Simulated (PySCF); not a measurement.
Gas-phase reaction: 2 GaF3 + GaCl3 ⇌ 3 GaCl + 6 F

Computed with PySCF and rigid-rotor harmonic-oscillator thermochemistry at 1 bar. † marks an energy on the PBE0/def2-TZVP geometry and frequencies. CCSD(T) freezes the core. Open shells (unrestricted): F (multiplicity 2, electronic degeneracy 6); the rest are closed-shell singlets. Spin-orbit splitting is ignored; it lowers the true energy and changes the entropy of F. Ga: all electrons, no relativistic terms. CCSD(T) isn't extrapolated to the basis-set limit; its ΔH°(298 K) is 2382.3 kJ in def2-SVP and 2472.4 kJ in def2-TZVPP. The harmonic model lacks anharmonicity and excited electronic states, which grow with temperature; levels with a mode under 35 cm⁻¹ are left out.

ΔH° and ΔS° at 298 K: CCSD(T)/def2-SVP† 2382 kJ, 772 J/K; HF/def2-TZVP† 1712 kJ, 772 J/K; M06-2X/def2-TZVP† 2527 kJ, 772 J/K.

With the heat capacities included, give log10 K (1 bar) at 500, 600, 800, 1200, 1400 K from CCSD(T)/def2-SVP†, HF/def2-TZVP†, M06-2X/def2-TZVP†.


```csv
T (K),CCSD(T)/def2-SVP†,HF/def2-TZVP†,M06-2X/def2-TZVP†
500,-208.4,-138.4,-223.6
600,-166.9,-108.6,-179.5
800,-115.0,-71.2,-124.5
1200,-63.1,-33.9,-69.4
1400,-48.3,-23.3,-53.7
```
